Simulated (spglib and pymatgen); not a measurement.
Space group Pmmm (No. 47); a = 3.527 Å, b = 3.914 Å, c = 6.735 Å, α = 90.00°, β = 90.00°, γ = 90.00°

```tsv
atom	site	symmetry	x	y	z
Li	1h	mmm	0.5000	0.5000	0.5000
Ca	2q	mm2	0.0000	0.0000	0.2530
Ni	1f	mmm	0.5000	0.5000	0.0000
N	1d	mmm	0.5000	0.0000	0.5000
N	1e	mmm	0.0000	0.5000	0.0000
```

Q: Describe the stacking of atomic layers parallel to (110) and the surface mesh of an ideal cut.

A: Surface mesh 5.269 Å × 6.735 Å, angle 90.0°, area 35.48 Å². The stacking repeats (up to a lateral shift) every 2.620 Å. Layers (atoms within 0.1 Å grouped), per mesh:

```csv
layer,height (Å),atoms,gap to next (Å)
1,0.00,N2,1.31
2,1.31,Ca2 Li Ni,1.31
```

The structure is the DFT-relaxed one (GGA, GGA+U or r2SCAN) of Materials Project entry mp-1222441. Analysis: spglib and pymatgen, 0.01 Å.
